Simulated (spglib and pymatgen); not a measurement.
Space group P6₃/mmc (No. 194); a = b = 4.1868 Å, c = 5.1061 Å, α = β = 90.00°, γ = 120.00°

```tsv
atom	site	symmetry	x	y	z
Mn	2a	-3m.	0.0000	0.0000	0.0000
Mn	2d	-6m2	0.6667	0.3333	0.2500
Ge	2c	-6m2	0.3333	0.6667	0.2500
```

### Question
List all atoms of the conventional cell.

### Answer
6 atoms, in fractional coordinates:

| atom | x | y | z |
|---|---|---|---|
| Mn | 0.0000 | 0.0000 | 0.0000 |
| Mn | 0.0000 | 0.0000 | 0.5000 |
| Mn | 0.3333 | 0.6667 | 0.7500 |
| Mn | 0.6667 | 0.3333 | 0.2500 |
| Ge | 0.3333 | 0.6667 | 0.2500 |
| Ge | 0.6667 | 0.3333 | 0.7500 |

Structure: Materials Project mp-20473, relaxed with DFT. Worked out with spglib and pymatgen to 0.01 Å.
